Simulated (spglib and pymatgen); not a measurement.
Space group I4₁/amd, origin choice 1 (No. 141); a = 4.685 Å, b = 4.685 Å, c = 34.218 Å, α = 90.00°, β = 90.00°, γ = 90.00°

```
atom  site  symmetry       x       y       z
----  ----  --------  ------  ------  ------
Eu      8e      2mm.  0.0000  0.0000  0.4265
Bi      8e      2mm.  0.0000  0.0000  0.0932
Bi      8e      2mm.  0.0000  0.0000  0.2481
```

Q: Generate every atomic position in the conventional cell.

A: 24 atoms, in fractional coordinates:

| atom | x | y | z |
|---|---|---|---|
| Eu | 0.0000 | 0.0000 | 0.4265 |
| Eu | 0.0000 | 0.0000 | 0.5735 |
| Eu | 0.0000 | 0.5000 | 0.6765 |
| Eu | 0.0000 | 0.5000 | 0.8235 |
| Eu | 0.5000 | 0.0000 | 0.1765 |
| Eu | 0.5000 | 0.0000 | 0.3235 |
| Eu | 0.5000 | 0.5000 | 0.0735 |
| Eu | 0.5000 | 0.5000 | 0.9265 |
| Bi | 0.0000 | 0.0000 | 0.0932 |
| Bi | 0.0000 | 0.0000 | 0.9068 |
| Bi | 0.0000 | 0.5000 | 0.1568 |
| Bi | 0.0000 | 0.5000 | 0.3432 |
| Bi | 0.5000 | 0.0000 | 0.6568 |
| Bi | 0.5000 | 0.0000 | 0.8432 |
| Bi | 0.5000 | 0.5000 | 0.4068 |
| Bi | 0.5000 | 0.5000 | 0.5932 |
| Bi | 0.0000 | 0.0000 | 0.2481 |
| Bi | 0.0000 | 0.0000 | 0.7519 |
| Bi | 0.0000 | 0.5000 | 0.0019 |
| Bi | 0.0000 | 0.5000 | 0.4981 |
| Bi | 0.5000 | 0.0000 | 0.5019 |
| Bi | 0.5000 | 0.0000 | 0.9981 |
| Bi | 0.5000 | 0.5000 | 0.2519 |
| Bi | 0.5000 | 0.5000 | 0.7481 |

The structure is the DFT-relaxed one (GGA, GGA+U or r2SCAN) of Materials Project entry mp-1102891. Worked out with spglib and pymatgen to 0.01 Å.
